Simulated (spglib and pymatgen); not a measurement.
# V₄Co₂N: one structure

Space group Fd-3m, origin choice 1 (No. 227); a = 10.816 Å, b = 10.816 Å, c = 10.816 Å, α = 90.00°, β = 90.00°, γ = 90.00°

```csv
atom,site,symmetry,x,y,z
V,16c,.-3m,0.1250,0.1250,0.1250
V,48f,2.mm,0.0000,0.0000,0.3164
Co,32e,.3m,0.3346,0.3346,0.3346
N,16d,.-3m,0.6250,0.6250,0.6250
```

Primitive lattice vectors (Å):
```
0.0000  5.4079  5.4079
5.4079  0.0000  5.4079
5.4079  5.4079  0.0000
```

### Question
Give the reciprocal lattice vectors (with 2π) and the volume of the Brillouin zone.

### Answer
rows in 1/Å:
```
-0.5809   0.5809   0.5809
 0.5809  -0.5809   0.5809
 0.5809   0.5809  -0.5809
```

Zone volume 0.7842 Å⁻³.

### Question
Reduce the Γ-centred 6×6×6 Monkhorst–Pack mesh by symmetry and time reversal: how many points are left?

### Answer
16 of 216.

The structure is the DFT-relaxed one (GGA, GGA+U or r2SCAN) of Materials Project entry mp-1194044. (spglib and pymatgen; tolerance 0.01 Å.)
